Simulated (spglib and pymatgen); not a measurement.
**LuCoSn in Pnma**

Space group Pnma (No. 62); a = 6.9224 Å, b = 4.4504 Å, c = 7.5607 Å, α = β = γ = 90.00°

```csv
atom,site,symmetry,x,y,z
Lu,4c,.m.,0.0131,0.7500,0.2978
Co,4c,.m.,0.1963,0.2500,0.0835
Sn,4c,.m.,0.3063,0.2500,0.4122
```

The cell is strained by -2 % along [110]; perpendicular directions and fractional coordinates are kept.

Task: What space group results, and how do the sites split?

Result: Monoclinic, point group 2/m (order 4, from 8), Pearson symbol mP12. (No energy is implied.) Sites in one of the equivalent settings:

Space group P2₁/c (No. 14); a = 4.4245 Å, b = 7.5607 Å, c = 6.8247 Å, α = γ = 90.00°, β = 91.05°

```json
[
 {"atom": "Lu", "site": "4e", "symmetry": "1", "x": "0.2500", "y": "0.2022", "z": "0.4869"},
 {"atom": "Co", "site": "4e", "symmetry": "1", "x": "0.2500", "y": "0.9165", "z": "0.1963"},
 {"atom": "Sn", "site": "4e", "symmetry": "1", "x": "0.7500", "y": "0.0878", "z": "0.1937"}
]
```

The structure is the DFT-relaxed one (GGA, GGA+U or r2SCAN) of Materials Project entry mp-1102047. (spglib and pymatgen; tolerance 0.01 Å.)
